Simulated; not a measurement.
Consider Al vacancy in Ti2AlN (P6_3/mmc), neutral cell. The step: a nearby Al atom hops onto the vacant site; the atom moves 2.91 Å along (-0.97, 0.00, 0.00) of the unit cell; the moving atom starts with neighbours Al at 2.95, Al at 2.96, 2 Al at 3.01, Al at 3.07; 2 Ti at 2.82, 2 Ti at 2.84, 2 Ti at 2.86 Å and ends with Al at 2.95, Al at 2.96, Al at 3.01, Al at 3.02, Al at 3.07; 2 Ti at 2.82, 2 Ti at 2.84, 2 Ti at 2.86 Å. DFT values are from the program (plane-wave PAW, 420 eV unless said) in a cell of 72 host sites, spin-restricted, static, with no finite-size correction. Forms of the defect that were not tried may lie lower. For the PBE band: the saddle point's order was not checked, and it lies on a symmetry element of the cell, where a band can be held.

```json
[
 {"Level": "CHGNet universal potential (has no charge state), its own band", "Forward barrier (eV)": "0.39", "Cost of the band or of the saddle's single point": "-"},
 {"Level": "PBE, a 2×2×1 k-point mesh through Γ, band relaxed", "Forward barrier (eV)": "0.68", "Cost of the band or of the saddle's single point": "about 25 core-minutes (a rough figure)"},
 {"Level": "PBE, a 3×3×2 k-point mesh shifted by half a step along c, same geometries", "Forward barrier (eV)": "0.70", "Cost of the band or of the saddle's single point": "roughly 5 core-minutes"},
 {"Level": "r2SCAN at 500 eV, a 2×2×1 k-point mesh through Γ, same geometries", "Forward barrier (eV)": "0.67", "Cost of the band or of the saddle's single point": "very roughly 3 core-minutes"}
]
```

The program is a code for electronic structure.
